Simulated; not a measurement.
Someone proposes this structure and relaxes it. [acetylene]+ (intended: bonds C1–C2, C1–H3, C2–H4), all coordinates scaled by 1.25.

```xyz
4

C     -0.6979     0.0997    -0.2446
C      0.6979    -0.0997     0.2446
H     -1.9248     0.2752    -0.6745
H      1.9248    -0.2752     0.6745
```
Charge +1, spin multiplicity 2.

Does this structure survive relaxation with frozen-core CCSD(T)/def2-TZVP, unrestricted as run, and what comes out?

After 6 energy evaluations the energy has fallen by 65.0 kcal/mol and the intended bonds are there. Against the start: Newly counted as bonds: C1–H3 (1.31 → 1.08 Å), C2–H4 (1.31 → 1.08 Å). The end point (D∞h): minimum.

Final geometry:
```xyz
4

C     -0.5866     0.0838    -0.2056
C      0.5866    -0.0838     0.2056
H     -1.5988     0.2286    -0.5603
H      1.5988    -0.2286     0.5603
```

At the end point <S²> of the reference = 0.75. This linear structure has bending modes that are not degenerate, as happens for one component of a Π or Δ state; one real determinant describes such a state only in part. The multiplicity was held at 2; other spin states were not compared, and one may lie lower. Bonds are judged by distance (1.2 times the sum of covalent radii, 1.32 for bridging hydrogen, 1.5 where pieces are held stiffly; atoms across a flat four-ring of two O, N, S or halogen bridges, and doubly bridged s-block atoms, are not joined).
